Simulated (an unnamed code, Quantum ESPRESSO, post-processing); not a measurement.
# 1T-GeClBr, 1 layer in an electric field, part 2 of 2

How does 1T-GeClBr, 1 layer respond to a gate-like field without added charge?

Quantum ESPRESSO 7.5; plane-wave DFT, LDA, GBRV ultrasoft pseudopotentials; geometry and cross-check by the unnamed code with PAW datasets.

So far. Step 13 (Band structure: field 0.4 V/Å): Along this path the valence top lies at K and the conduction bottom at Γ. Step 14 (Density by pp.x): The density integrates to 28.000 electrons, as the 28 of the input ask.

## (17) Polarisability from the dipole between 0 and 0.1 V/A

Read from the output:

* change of slope in the vacuum: 0.10000 eV/Å
* polarisability a cell: 5.004 Å³
* sheet polarisability 4πα/A: 4.526 Å

Change of the potential energy, second field less first against z:

z (Å), change of the potential energy, second field less first (eV) and a bar from the least value:
```
      0.0     -0.369 #######
      0.5     -0.698 
      1.0     -0.648 #
      1.5     -0.598 ##
      2.0     -0.548 ###
      2.5     -0.498 ####
      3.0     -0.448 #####
      3.5     -0.398 ######
      4.0     -0.348 ########
      4.5     -0.299 #########
      5.0     -0.249 ##########
      5.5     -0.199 ###########
      6.0     -0.150 ############
      6.5     -0.103 #############
      7.0     -0.062 ##############
      7.5     -0.033 ##############
      8.0     -0.018 ###############
      8.5     -0.011 ###############
      9.0     -0.007 ###############
      9.5     -0.003 ###############
     10.0      0.002 ###############
     10.5      0.006 ###############
     11.0      0.011 ###############
     11.5      0.019 ###############
     12.0      0.035 ################
     12.5      0.063 ################
     13.0      0.104 #################
     13.5      0.150 ##################
     14.0      0.199 ###################
     14.5      0.249 ####################
     15.0      0.299 #####################
     15.5      0.349 ######################
     16.0      0.399 ########################
     16.5      0.449 #########################
     17.0      0.499 ##########################
     17.5      0.549 ###########################
     18.0      0.599 ############################
     18.5      0.649 #############################
     19.0      0.699 ##############################
     19.5     -0.033 ##############
```

## (18) Dipole against field

The dipole along the normal, dipole moment by applied field:

```tsv
applied field (V/Å)	dipole along the normal, dipole moment (e·Å)
0.000	-0.0205
0.100	0.0143
0.200	0.0490
0.400	0.119
```

## (19) Cross-check with the unnamed code: field 0.1 V/Å

A second code with its own PAW datasets, on the same atoms.

Level of this step: plane-wave DFT, PBE, unnamed-code PAW (unnamed code).

input.yaml reads:

```yaml
crystal:
  lattice:
    - [4.0051062403, 0.0, 0.0]
    - [-2.0025531202, 3.468523749, 0.0]
    - [0.0, 0.0, 19.6844938982]
  atoms:
    - { symbol: Br, position: [0.6666666667, 0.3333333333, 0.4227380079] }
    - { symbol: Ge, position: [0.0, 0.0, 0.5062966984] }
    - { symbol: Cl, position: [0.3333333333, 0.6666666667, 0.578697647] }
kpoints:
  mp_grid: { grid: [12, 12, 1] }
hamiltonian:
  xc: pbe
scf:
  occupations: { method: fermi_dirac, width: 0.054 }
  convergence: { dr2_threshold: 1.0e-09 }
efield:
  axis: 3
  dipole_correction: true
  ramp_position: 0.97
  ramp_width: 0.04
  amplitude: 0.1
output:
  write_potential: true
  write_density: true
  volumetric_format: npy
```

Command:

```bash
$ dft run input.yaml --threads 4 --pin off --max-ram 8192MiB --backend cpu --events-out ev --progress --plain --runs-dir out
```

The job ended after 2.7 s (4 threads of Intel Xeon Platinum 8375C at 2.90GHz (Ice Lake), shared host; peak memory 0.56 GiB; 9.8 s of CPU time).

Numbers from this step:

```
free energy             : -8159.6838 eV
Fermi energy            : -2.445 eV
gap by band count       : 2.528 eV
dipole along the normal : 0.01316 e·Å
```

At 0.1 V/Å the unnamed code's dipole is 0.0132 e Å against 0.0143 from pw.x, under another functional.

## (20) The same in the unnamed code: field -0.1 V/Å

input.yaml, as its differences from the input of step 19:

```diff
@@ -21,3 +21,3 @@
   ramp_width: 0.04
-  amplitude: 0.1
+  amplitude: -0.1
 output:
```

Run time: 2.7 s. Hardware: 4 threads; peak memory 0.57 GiB; 10 s of CPU time.

This step gave:

- free energy: -8159.6881 eV
- Fermi energy: -2.462 eV
- dipole along the normal: -0.05605 e·Å

## (21) Dipole against field, the unnamed code

Dipole along the normal, dipole moment against applied field:

```tsv
applied field (V/Å)	dipole along the normal, dipole moment (e·Å)
-0.1000	-0.0560
0.0000	-0.0214
0.1000	0.0132
```

## (22) Self-consistent run, with nosym = True and diagonalization = paro

A sensitivity test on the input.

Level of this step: plane-wave DFT, LDA, GBRV ultrasoft pseudopotentials (Quantum ESPRESSO 7.5).

f1.w0.in reads:

```
&control
  prefix = 'f1.w0'
  outdir = './out'
  pseudo_dir = './pseudo'
  calculation = 'scf'
  tprnfor = .true.
  tefield = .true.
  dipfield = .true.
/
&system
  ibrav = 0
  nat = 3
  ntyp = 3
  ecutwfc = 40
  ecutrho = 200
  occupations = 'smearing'
  smearing = 'fd'
  degauss = 0.004
  edir = 3
  emaxpos = 0.97
  eopreg = 0.04
  eamp = 0.00194469
  nosym = .true.
/
&electrons
  conv_thr = 1e-09
  mixing_beta = 0.4
  electron_maxstep = 120
  mixing_mode = 'plain'
  diagonalization = 'paro'
/
ATOMIC_SPECIES
  Br  79.9040  br_lda_v1.4.uspp.F.UPF
  Ge  72.6300  ge_lda_v1.4.uspp.F.UPF
  Cl  35.4500  cl_lda_v1.4.uspp.F.UPF
CELL_PARAMETERS angstrom
  4.00510624030028 -0.00000000000000 0.00000000000000
  -2.00255312015014 3.46852374895563 0.00000000000000
  0.00000000000000 0.00000000000000 19.68449389820000
ATOMIC_POSITIONS crystal
  Br  0.666666666667 0.333333333333 0.422738007866
  Ge  -0.000000000000 -0.000000000000 0.506296698427
  Cl  0.333333333333 0.666666666667 0.578697647007
K_POINTS automatic
  12 12 1 0 0 0
```

Command:

```bash
$ OMP_NUM_THREADS=1 mpirun -n 4 pw.x -nk 4 -in f1.w0.in > f1.w0.out
```

Beside the run it was changed from:

```tsv
quantity	this run	unchanged run	difference
dipole along the normal (e·Å)	0.01426	0.01426	0
free energy (eV)	-3987.268	-3987.268	0
SCF iterations	10	8
```

The free energy moves by +0 meV an atom.

This run starts from superposed atoms, the unchanged one from a saved density, so their iteration counts don't compare.

The physical values in this table stay within 0.05 %.

## (23) The arithmetic

α = Δp/E = (0.01426 − (-0.02049)) e Å / 0.1 V/Å = 0.3475 e Å²/V; times e/(4πε₀) = 14.40 V Å this is 5.004 Å³. With A = 13.892 Å², 4πα/A = 4.526 Å.

## (24) Results

| Item | Value |
| --- | --- |
| polarisability along the normal, a cell | 5.00 Å³ |
| sheet polarisability 4πα/A | 4.53 Å |
| dipole without a field | -0.0205 e·Å |
| Kohn-Sham ionisation potential, upper face | 7.23 eV |
| gap along the path at 0 V/Å | 2.38 eV |
| gap along the path at 0.2 V/Å | 2.38 eV |
| gap along the path at 0.4 V/Å | 2.38 eV |

In words: The sheet answers a field with a polarisability of 5.00 Å³ a cell, or 4πα/A = 4.53 Å (LDA, GBRV ultrasoft). In pw.x the dipole follows the field linearly over the range tried. A perfect conductor 4.53 Å thick would screen alike; the outer atoms lie 3.07 Å apart. At 0.1 V/Å the sheet takes 0.453 eV off the potential drop. At 0.2 V/Å the gap along the path is unchanged within 0.01 eV. Quantum ESPRESSO and the unnamed code give 5.004 and 4.983 Å³ for the polarisability (pw.x from 0 and 0.1 V/Å, the unnamed code from ±0.1 V/Å, under PBE), which agree. The ions stay at their zero-field places, so this is the electrons' response alone. Semilocal gaps are too small, and in strong fields empty levels can belong to the vacuum. Spin-orbit coupling is left out; depending on the atoms that carry the levels of interest, it can split and shift them by tens to hundreds of meV.

[Logs are printed without paths, hosts, clocks, repeated set-up lines and the standing remarks that a program may print on its own settings, such as how far it seeks lower states.]

[Hosts, paths, dates, database ids (printed as entryN), source tags and the programs' standing remarks are cut or masked in the printed files.]

[Maps of the electrostatic potential energy from the unnamed code leave out the sawtooth potential of an applied field or a dipole correction, so their vacuum need not be flat; planar profiles and work functions include it.]
